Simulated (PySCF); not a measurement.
Proton-shift isomers of Oc1ccccn1. All species are isolated molecules in the gas phase. One relaxed conformer stands for each flexible species; it need not be the lowest. Strings in code marks are SMILES.

The T1 excitation (TDA) from two functionals at the same geometries (PBE0-D4/def2-SVP), both in PySCF: PBE-D3(BJ)/def2-TZVP and PBE0-D4/def2-TZVP. Excitations are Tamm–Dancoff values on a coarser integration grid. The basis has no diffuse functions, so Rydberg states are missing or too high.

```tsv
species	PBE-D3(BJ)/def2-TZVP (eV)	PBE0-D4/def2-TZVP (eV)
`Oc1ccccn1` (H–O–C–N torsion 0°)	3.80	3.94
`C1=CCC(N=C1)=O`	2.23	2.74
`O=c1cccc[nH]1`	2.90	2.96
```

Over these rows, drawn at random from the members with no instability flagged (it was tested for open shells, ions and some series alone), PBE minus PBE0-D4: mean -0.24 eV, from -0.51 eV to -0.06 eV.
